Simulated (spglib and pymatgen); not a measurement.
Space group P6₃/mmc (No. 194); a = 4.8020 Å, b = 4.8020 Å, c = 7.6806 Å, α = 90.00°, β = 90.00°, γ = 120.00°

| atom | site | symmetry | x | y | z |
|---|---|---|---|---|---|
| Nb | 4f | 3m. | 0.3333 | 0.6667 | 0.0637 |
| Fe | 2a | -3m. | 0.0000 | 0.0000 | 0.0000 |
| Co | 6h | mm2 | 0.3385 | 0.1693 | 0.2500 |

Q: How many optical modes are there at Γ, of which symmetry, and which show in IR and Raman spectra?

A: Point group 6/mmm, 12 atoms in the primitive cell, 36 modes. Γ = 2A1g + A2g + 2B1g + 2E1g + 3E2g + 3A2u + B1u + 3B2u + 4E1u + 3E2u. Acoustic: A2u + E1u. IR active: 2A2u + 3E1u. Raman active: 2A1g + 2E1g + 3E2g. Silent: A2g + 2B1g + B1u + 3B2u + 3E2u. (Labels as in phonopy's character tables, standard setting.)

Coordinates from mp-1220766 of the Materials Project (computed, not measured). Analysis: spglib and pymatgen, 0.01 Å.
